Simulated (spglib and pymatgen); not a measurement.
Space group C2/c (No. 15); a = 5.724 Å, b = 9.922 Å, c = 11.108 Å, α = γ = 90.00°, β = 100.00°

| atom | site | symmetry | x | y | z |
|---|---|---|---|---|---|
| Na | 8f | 1 | 0.2620 | 0.0791 | 0.0002 |
| Na | 4e | 2 | 0.0000 | 0.4152 | 0.2500 |
| Na | 4d | -1 | 0.2500 | 0.2500 | 0.5000 |
| Pb | 4e | 2 | 0.0000 | 0.2505 | 0.7500 |
| Pb | 4e | 2 | 0.0000 | 0.0821 | 0.2500 |
| O | 8f | 1 | 0.1032 | 0.0840 | 0.6379 |
| O | 8f | 1 | 0.3597 | 0.0950 | 0.3630 |
| O | 8f | 1 | 0.1420 | 0.2359 | 0.1383 |

Q: How many optical modes are there at Γ, of which symmetry, and which show in IR and Raman spectra?

A: Point group 2/m, 24 atoms in the primitive cell, 72 modes. Γ = 15Ag + 18Bg + 18Au + 21Bu. Acoustic: Au + 2Bu. IR active: 17Au + 19Bu. Raman active: 15Ag + 18Bg. Silent: none. (Labels as in phonopy's character tables, standard setting.)

Q: State what symmetry allows for the dielectric, piezoelectric and elastic tensors.

A: 
```
Item                                                                                                        Result
------------------------  ----------------------------------------------------------------------------------------
Point group                                                                                                    2/m
Centre of inversion                                                                                            yes
Chiral (Sohncke) group                                                                                          no
Spontaneous polarisation                                                                                 forbidden
Dielectric tensor                                                       4 independent; non-zero ε11, ε22, ε33, ε13
Piezoelectric tensor                                                                                      all zero
Elastic tensor            13 independent; non-zero C11, C12, C13, C15, C22, C23, C25, C33, C35, C44, C46, C55, C66
```

(Cartesian frame: b along y, a along x; Voigt indices.)

Structure: Materials Project mp-1210368, relaxed with DFT. By spglib and pymatgen, symprec 0.01 Å.
